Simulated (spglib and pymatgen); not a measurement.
Simulated powder pattern, Cu Kα, λ = 1.54184 Å (kinematic, ideal powder, no thermal factors, no anomalous dispersion; the 14 strongest lines at most, above 1 %, up to 2θ = 90°):

| 2θ (°) | I/Imax (%) |
|---|---|
| 28.52 | 24 |
| 28.58 | 24 |
| 28.60 | 100 |
| 40.81 | 27 |
| 40.96 | 14 |
| 50.56 | 23 |
| 50.63 | 20 |
| 50.67 | 11 |
| 50.71 | 11 |
| 59.20 | 16 |
| 66.94 | 8.5 |
| 67.16 | 9.0 |
| 81.38 | 6.0 |
| 81.63 | 5.7 |

**Question.** Which structure gives this pattern?
A. Ba(BO2)2, R-3c, hexagonal axes (No. 167), a = b = 7.2780 Å, c = 39.3826 Å, α = β = 90.00°, γ = 120.00°
B. BaCeO3, Pnma (No. 62), a = 6.2476 Å, b = 8.8126 Å, c = 6.2597 Å, α = β = γ = 90.00°
C. BaTiO3, C222₁ (No. 20), a = 5.7768 Å, b = 9.9505 Å, c = 14.0190 Å, α = β = γ = 90.00°
D. CeScO3, Pnma (No. 62), a = 5.8191 Å, b = 8.0492 Å, c = 5.6221 Å, α = β = γ = 90.00°

**Answer.** B, BaCeO3, Pnma (No. 62), a = 6.2476 Å, b = 8.8126 Å, c = 6.2597 Å, α = β = γ = 90.00°

Other candidates: CeScO3, DFT-relaxed, Materials Project mp-777413; Ba(BO2)2, DFT-relaxed, Materials Project mp-540659; BaTiO3, DFT-relaxed, Materials Project mp-558125.

Coordinates from mp-3187 of the Materials Project (computed, not measured). By spglib and pymatgen, symprec 0.01 Å.
